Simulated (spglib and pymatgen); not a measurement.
## Er₂InNi₂ in Cmmm

Space group Cmmm (No. 65); a = 3.810 Å, b = 14.061 Å, c = 3.651 Å, α = 90.00°, β = 90.00°, γ = 90.00°

```csv
atom,site,symmetry,x,y,z
Er,4j,m2m,0.5000,0.1382,0.5000
In,2a,mmm,0.0000,0.0000,0.0000
Ni,4i,m2m,0.0000,0.1994,0.0000
```

Problem. How many optical modes are there at Γ, of which symmetry, and which show in IR and Raman spectra?

Solution. Point group mmm, 5 atoms in the primitive cell, 15 modes. Γ = 2Ag + 2B1g + 2B3g + 3B1u + 3B2u + 3B3u. Acoustic: B1u + B2u + B3u. IR active: 2B1u + 2B2u + 2B3u. Raman active: 2Ag + 2B1g + 2B3g. Silent: none. (Labels as in phonopy's character tables, standard setting.)

Structure: Materials Project mp-1067986, relaxed with DFT. (spglib and pymatgen; tolerance 0.01 Å.)
